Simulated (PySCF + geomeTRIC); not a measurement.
Species: C3H4Si2, SMILES `[SiH2]=C=C=C=[SiH2]` (charge 0, multiplicity 1).

Q: Give a relaxed geometry from ωB97X-D3(BJ)/def2-TZVP run with PySCF + geomeTRIC.

A: the end point of this relaxation (outside a Z-matrix the atoms follow the SMILES, hydrogens last).
Bonds (Å): Si1–C2 1.669, Si1–H6 1.474, Si1–H7 1.474, C2–C3 1.280, C3–C4 1.280, C4–Si5 1.669, Si5–H8 1.474, Si5–H9 1.474. Angles (°): C2–Si1–H6 122.7, C2–Si1–H7 122.7, H6–Si1–H7 114.6, Si1–C2–C3 180.0, C2–C3–C4 180.0, C3–C4–Si5 179.9, C4–Si5–H8 122.7, C4–Si5–H9 122.7, H8–Si5–H9 114.6.
